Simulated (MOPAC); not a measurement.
Input for MOPAC: AM1 on C5H12 (SMILES CCC(C)C), a point of a torsion scan.

```
AM1 1SCF PRECISE CHARGE=0 THREADS=1
C5H12

C      1.63230731 1     0.82391017 1     0.09495285 1
C      0.69530597 1     0.20424383 1     1.12553941 1
C     -0.58608868 1    -0.38556314 1     0.52554658 1
C     -1.45080055 1    -0.97426205 1     1.63934388 1
C     -0.28648298 1    -1.46395464 1    -0.51367981 1
H      2.45655189 1     1.32862553 1     0.59452607 1
H      2.05041622 1     0.06631727 1    -0.56205473 1
H      1.10227314 1     1.55507578 1    -0.51234046 1
H      0.41476230 1     0.96903018 1     1.85390929 1
H      1.22828944 1    -0.58306007 1     1.66475211 1
H     -1.14421959 1     0.42201496 1     0.03797206 1
H     -0.92932421 1    -1.79472807 1     2.12789350 1
H     -2.38755055 1    -1.35443404 1     1.23797263 1
H     -1.68104540 1    -0.22024189 1     2.38925283 1
H      0.34543759 1    -2.23851731 1    -0.08353697 1
H      0.21719224 1    -1.04644444 1    -1.38104520 1
H     -1.21149070 1    -1.92614888 1    -0.85196132 1
```

Program output:

```
*******************************************************************************
 **                                                                           **
 **                              MOPAC v23.2.5                                **
 **                                                                           **
 *******************************************************************************
 ** MOPAC's Digital Object Identifier: https://doi.org/10.5281/zenodo.6511958 **
 **                                                                           **
 ** Please cite the open-source release paper for use of this MOPAC version:  **
 ** J. E. Moussa and J. J. P. Stewart (2026)                                  **
 ** MOPAC: An open-source semiempirical molecular orbital program             **
 ** J. Open Source Softw., 11(119), 8025, https://doi.org/10.21105/joss.08025 **
 *******************************************************************************

                              AM1 CALCULATION RESULTS

 *******************************************************************************
 *  AM1        - The AM1 Hamiltonian to be used
 *
 *
 *
 *                 CHARGE ON SYSTEM = 0
 *
 *
 *
 *  PRECISE    - TIGHTER CRITERIA TO BE USED
 *  1SCF       - DO 1 SCF AND THEN STOP
 *  THREADS=1  - MULTI-THREADING NOT USED
 *  T=         - A TIME OF 172800.0 SECONDS REQUESTED
 *  DUMP=N     - RESTART FILE WRITTEN EVERY 7200.0 SECONDS REQUESTED
 *******************************************************************************
AM1 1SCF PRECISE CHARGE=0 THREADS=1
 C5H12

   ATOM   CHEMICAL          X               Y               Z
  NUMBER   SYMBOL      (ANGSTROMS)     (ANGSTROMS)     (ANGSTROMS)

     1       C          1.63230731  *   0.82391017  *   0.09495285  *
     2       C          0.69530597  *   0.20424383  *   1.12553941  *
     3       C         -0.58608868  *  -0.38556314  *   0.52554658  *
     4       C         -1.45080055  *  -0.97426205  *   1.63934388  *
     5       C         -0.28648298  *  -1.46395464  *  -0.51367981  *
     6       H          2.45655189  *   1.32862553  *   0.59452607  *
     7       H          2.05041622  *   0.06631727  *  -0.56205473  *
     8       H          1.10227314  *   1.55507578  *  -0.51234046  *
     9       H          0.41476230  *   0.96903018  *   1.85390929  *
    10       H          1.22828944  *  -0.58306007  *   1.66475211  *
    11       H         -1.14421959  *   0.42201496  *   0.03797206  *
    12       H         -0.92932421  *  -1.79472807  *   2.12789350  *
    13       H         -2.38755055  *  -1.35443404  *   1.23797263  *
    14       H         -1.68104540  *  -0.22024189  *   2.38925283  *
    15       H          0.34543759  *  -2.23851731  *  -0.08353697  *
    16       H          0.21719224  *  -1.04644444  *  -1.38104520  *
    17       H         -1.21149070  *  -1.92614888  *  -0.85196132  *



          CARTESIAN COORDINATES

    NO.       ATOM           X           Y           Z

     1         C          1.6323      0.8239      0.0950
     2         C          0.6953      0.2042      1.1255
     3         C         -0.5861     -0.3856      0.5255
     4         C         -1.4508     -0.9743      1.6393
     5         C         -0.2865     -1.4640     -0.5137
     6         H          2.4566      1.3286      0.5945
     7         H          2.0504      0.0663     -0.5621
     8         H          1.1023      1.5551     -0.5123
     9         H          0.4148      0.9690      1.8539
    10         H          1.2283     -0.5831      1.6648
    11         H         -1.1442      0.4220      0.0380
    12         H         -0.9293     -1.7947      2.1279
    13         H         -2.3876     -1.3544      1.2380
    14         H         -1.6810     -0.2202      2.3893
    15         H          0.3454     -2.2385     -0.0835
    16         H          0.2172     -1.0464     -1.3810
    17         H         -1.2115     -1.9261     -0.8520

  H: (AM1): M.J.S. DEWAR ET AL, J. AM. CHEM. SOC. 107 3902-3909 (1985)
  C: (AM1): M.J.S. DEWAR ET AL, J. AM. CHEM. SOC. 107 3902-3909 (1985)

           Empirical Formula: C5 H12  =    17 atoms



      MOLECULAR POINT GROUP   :   C1


      RHF CALCULATION, NO. OF DOUBLY OCCUPIED LEVELS = 16


 -------------------------------------------------------------------------------
 AM1 1SCF PRECISE CHARGE=0 THREADS=1
 C5H12



     1SCF WAS SPECIFIED, SO BFGS WAS NOT USED
     SCF FIELD WAS ACHIEVED


                              AM1 CALCULATION
                                                       MOPAC v23.2.5 Linux




          FINAL HEAT OF FORMATION =        -30.66647 KCAL/MOL =    -128.30851 KJ/MOL


          COSMO AREA              =        131.83 SQUARE ANGSTROMS
          COSMO VOLUME            =        123.44 CUBIC ANGSTROMS

          IONIZATION POTENTIAL    =         11.277034 EV
          HOMO LUMO ENERGIES (EV) =        -11.277  3.830
          NO. OF FILLED LEVELS    =         16
          MOLECULAR WEIGHT        =         72.1498         POINT GROUP:  C1

          MOLECULAR DIMENSIONS (Angstroms)

            Atom       Atom       Distance
            H    13    H     6     5.57478
            H    14    H    16     3.95666
            H    15    H     8     2.74252


          SCF CALCULATIONS        =          1





   ATOM   CHEMICAL          X               Y               Z
  NUMBER   SYMBOL      (ANGSTROMS)     (ANGSTROMS)     (ANGSTROMS)

     1       C          1.63230731  *   0.82391017  *   0.09495285  *
     2       C          0.69530597  *   0.20424383  *   1.12553941  *
     3       C         -0.58608868  *  -0.38556314  *   0.52554658  *
     4       C         -1.45080055  *  -0.97426205  *   1.63934388  *
     5       C         -0.28648298  *  -1.46395464  *  -0.51367981  *
     6       H          2.45655189  *   1.32862553  *   0.59452607  *
     7       H          2.05041622  *   0.06631727  *  -0.56205473  *
     8       H          1.10227314  *   1.55507578  *  -0.51234046  *
     9       H          0.41476230  *   0.96903018  *   1.85390929  *
    10       H          1.22828944  *  -0.58306007  *   1.66475211  *
    11       H         -1.14421959  *   0.42201496  *   0.03797206  *
    12       H         -0.92932421  *  -1.79472807  *   2.12789350  *
    13       H         -2.38755055  *  -1.35443404  *   1.23797263  *
    14       H         -1.68104540  *  -0.22024189  *   2.38925283  *
    15       H          0.34543759  *  -2.23851731  *  -0.08353697  *
    16       H          0.21719224  *  -1.04644444  *  -1.38104520  *
    17       H         -1.21149070  *  -1.92614888  *  -0.85196132  *

                             CARTESIAN COORDINATES

   1    C        1.632307310     0.823910170     0.094952850
   2    C        0.695305970     0.204243830     1.125539410
   3    C       -0.586088680    -0.385563140     0.525546580
   4    C       -1.450800550    -0.974262050     1.639343880
   5    C       -0.286482980    -1.463954640    -0.513679810
   6    H        2.456551890     1.328625530     0.594526070
   7    H        2.050416220     0.066317270    -0.562054730
   8    H        1.102273140     1.555075780    -0.512340460
   9    H        0.414762300     0.969030180     1.853909290
  10    H        1.228289440    -0.583060070     1.664752110
  11    H       -1.144219590     0.422014960     0.037972060
  12    H       -0.929324210    -1.794728070     2.127893500
  13    H       -2.387550550    -1.354434040     1.237972630
  14    H       -1.681045400    -0.220241890     2.389252830
  15    H        0.345437590    -2.238517310    -0.083536970
  16    H        0.217192240    -1.046444440    -1.381045200
  17    H       -1.211490700    -1.926148880    -0.851961320


           Empirical Formula: C5 H12  =    17 atoms



      MOLECULAR POINT GROUP   :   C1


                  EIGENVALUES
 -37.48393 -31.52624 -28.11024 -24.49230 -20.71676 -16.20079 -15.33264 -14.72125
 -14.15656 -13.22859 -13.01661 -12.59123 -12.15728 -11.68659 -11.44085 -11.27703
   3.83020   3.98448   4.08660   4.41226   4.60260   4.68821   4.76366   4.82574
   4.97659   5.04536   5.16704   5.22121   5.26041   5.36027   5.50862   5.53173


              NET ATOMIC CHARGES AND DIPOLE CONTRIBUTIONS

  ATOM NO.   TYPE          CHARGE      No. of ELECS.   s-Pop       p-Pop
    1          C          -0.206577        4.2066     1.21416     2.99242
    2          C          -0.153606        4.1536     1.21418     2.93943
    3          C          -0.106597        4.1066     1.20929     2.89730
    4          C          -0.205916        4.2059     1.21652     2.98939
    5          C          -0.203798        4.2038     1.21570     2.98809
    6          H           0.069796        0.9302     0.93020
    7          H           0.071945        0.9281     0.92806
    8          H           0.070571        0.9294     0.92943
    9          H           0.075903        0.9241     0.92410
   10          H           0.076854        0.9231     0.92315
   11          H           0.084525        0.9155     0.91548
   12          H           0.071254        0.9287     0.92875
   13          H           0.071559        0.9284     0.92844
   14          H           0.070625        0.9294     0.92937
   15          H           0.071370        0.9286     0.92863
   16          H           0.072296        0.9277     0.92770
   17          H           0.069796        0.9302     0.93020
 DIPOLE           X         Y         Z       TOTAL
 POINT-CHG.     0.007    -0.000    -0.005     0.009
 HYBRID        -0.001    -0.014     0.012     0.019
 SUM            0.006    -0.015     0.007     0.018


          ATOMIC ORBITAL ELECTRON POPULATIONS

     Atom    s        px        py        pz
    1  C   1.21416   0.99156   1.00775   0.99311
    2  C   1.21418   0.95560   1.00180   0.98202
    3  C   1.20929   0.96004   0.97809   0.95918
    4  C   1.21652   0.99549   1.01008   0.98383
    5  C   1.21570   1.01635   0.98594   0.98580
    6  H   0.93020
    7  H   0.92806
    8  H   0.92943
    9  H   0.92410
   10  H   0.92315
   11  H   0.91548
   12  H   0.92875
   13  H   0.92844
   14  H   0.92937
   15  H   0.92863
   16  H   0.92770
   17  H   0.93020

 **********************
 *                    *
 * JOB ENDED NORMALLY *
 *                    *
 **********************




 == MOPAC DONE ==
```

The run finished.

Cost: around 0.020 core-seconds (rough).
